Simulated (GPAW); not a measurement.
A computed optical spectrum

Method: GPAW, LDA, RPA, without spin-orbit coupling, line width 0.2 eV (Lorentzian); metals get a typed carrier damping. The response is along the first axis of the cell.

```json
{"E (eV)": "0.00", "Im ε": "0.00"}
{"E (eV)": "0.50", "Im ε": "0.01"}
{"E (eV)": "1.00", "Im ε": "0.01"}
{"E (eV)": "1.50", "Im ε": "0.01"}
{"E (eV)": "2.00", "Im ε": "0.02"}
{"E (eV)": "2.50", "Im ε": "0.03"}
{"E (eV)": "3.00", "Im ε": "0.04"}
{"E (eV)": "3.50", "Im ε": "0.05"}
{"E (eV)": "4.00", "Im ε": "0.07"}
{"E (eV)": "4.50", "Im ε": "0.11"}
{"E (eV)": "5.00", "Im ε": "0.20"}
{"E (eV)": "5.50", "Im ε": "0.58"}
{"E (eV)": "6.00", "Im ε": "1.17"}
{"E (eV)": "6.50", "Im ε": "1.83"}
{"E (eV)": "7.00", "Im ε": "3.44"}
{"E (eV)": "7.50", "Im ε": "4.88"}
{"E (eV)": "8.00", "Im ε": "4.10"}
{"E (eV)": "8.50", "Im ε": "3.17"}
{"E (eV)": "9.00", "Im ε": "2.72"}
{"E (eV)": "9.50", "Im ε": "2.90"}
{"E (eV)": "10.00", "Im ε": "2.33"}
{"E (eV)": "10.50", "Im ε": "1.64"}
{"E (eV)": "11.00", "Im ε": "1.55"}
{"E (eV)": "11.50", "Im ε": "1.60"}
{"E (eV)": "12.00", "Im ε": "1.42"}
{"E (eV)": "12.50", "Im ε": "1.49"}
{"E (eV)": "13.00", "Im ε": "1.40"}
{"E (eV)": "13.50", "Im ε": "1.09"}
{"E (eV)": "14.00", "Im ε": "1.10"}
{"E (eV)": "14.50", "Im ε": "1.10"}
{"E (eV)": "15.00", "Im ε": "1.19"}
{"E (eV)": "15.50", "Im ε": "1.05"}
{"E (eV)": "16.00", "Im ε": "1.27"}
```

**Question.** Which of these systems gave the spectrum?
A. SrO (Fm-3m)
B. RbCl (Fm-3m)
C. SrCl2 (Fm-3m)

**Answer.** C. SrCl2 (Fm-3m): ε∞ = 2.88 along the first axis, strongest peak along the first axis at 7.47 eV. The others: SrO (Fm-3m), ε∞ = 3.77 along the first axis, strongest peak along the first axis at 9.35 eV; RbCl (Fm-3m), ε∞ = 2.30 along the first axis, strongest peak along the first axis at 10.23 eV.

Wall times in the study that this comes from, which may hold more runs than are used here (GPAW, LDA), on shared hosts:

| run | formula | atoms | k-mesh | cutoff | local-field cutoff | hardware | wall time |
| --- | --- | --- | --- | --- | --- | --- | --- |
| SCF | SrCl2 | 3 | 6×6×6 | 500 eV | – | 1 thread of Arm Neoverse V2 | 8.1 s |
| states at fixed density | SrCl2 | 3 | 16×16×16 | 500 eV | – | 1 thread of Arm Neoverse V2 | 6.9 min |
| dielectric function | SrCl2 | 3 | 16×16×16 | 500 eV | 30 eV | 1 thread of Arm Neoverse V2 | 60 s |
| SCF | SrO | 2 | 8×8×8 | 400 eV | – | 1 thread of Arm Neoverse V1 | 5.5 s |
| states at fixed density | SrO | 2 | 16×16×16 | 400 eV | – | 1 thread of Arm Neoverse V1 | 64 s |
| dielectric function | SrO | 2 | 16×16×16 | 400 eV | 30 eV | 1 thread of Arm Neoverse V1 | 12 s |
| states at fixed density | SrO | 2 | 8×8×8 | 400 eV | – | 1 thread of Arm Neoverse V1 | 13 s |
| SCF | RbCl | 2 | 6×6×6 | 450 eV | – | 1 thread of Arm Neoverse V1 | 5 s |
| states at fixed density | RbCl | 2 | 10×10×10 | 450 eV | – | 1 thread of Arm Neoverse V1 | 86 s |
| dielectric function | RbCl | 2 | 10×10×10 | 450 eV | 50 eV | 1 thread of Arm Neoverse V1 | 12 s |
| states at fixed density | RbCl | 2 | 6×6×6 | 450 eV | – | 1 thread of Arm Neoverse V1 | 32 s |

Each time is that of one step. Some steps read the files of earlier runs, which need not all be listed here.

[Logs are printed without paths, hosts, clocks, repeated set-up lines and the standing remarks that a program may print on its own settings, such as how far it seeks lower states.]
